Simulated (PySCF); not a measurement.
isopropyl alcohol (C$_{3}$H$_{8}$O), singlet, at a GFN2-xTB geometry. Base run: SCAN/STO-3G (PySCF).

PySCF was given this input:
```python
from pyscf import gto, scf, dft

mol = gto.M(
    atom='''
O     0.015657    1.369644   -0.141213
C    -0.004152    0.048437    0.366666
H     0.870159    1.767296    0.056294
H     0.007984    0.084498    1.470361
C    -1.308979   -0.589958   -0.095241
C     1.206969   -0.750394   -0.114912
H    -1.324881   -0.645023   -1.180414
H     1.222413   -0.777630   -1.202245
H    -2.148089    0.017951    0.230681
H     2.132549   -0.295109    0.235339
H    -1.407905   -1.589400    0.318428
H     1.159493   -1.768245    0.262181
''',
    basis='sto-3g',
    charge=0,
    spin=0,
    verbose=3,
)

mf = dft.RKS(mol)
mf.xc = 'scan'
mf.kernel()
```

Each row names what was changed in the base input (with any setting that the change needs).

| change | ΔE vs base (µEh) | grid points | electrons on the grid |
|---|---|---|---|
| base | 0.0 | 134904 | 34.00000 |
| grids.level = 4 | -1734 | 239752 | 34.00000 |
| grids.atom_grid = (30, 110) | 5211 | 29568 | 33.99889 |
| grids.level = 1 | -6452 | 40496 | 33.99984 |
| grids.prune = dft.gen_grid.treutler_prune | 5.4 | 115496 | 34.00000 |
| grids.prune = dft.gen_grid.sg1_prune | 53.2 | 59880 | 33.99991 |
| grids.becke_scheme = stratmann | -1.5 | 134904 | 34.00000 |
| grids.atom_grid = (50, 194) | -953 | 79360 | 33.99992 |
| grids.level = 7 | -1059 | 747568 | 34.00000 |
| grids.level = 2 | 1476 | 87808 | 34.00001 |
| grids.prune = off | -0.2 | 211400 | 34.00000 |
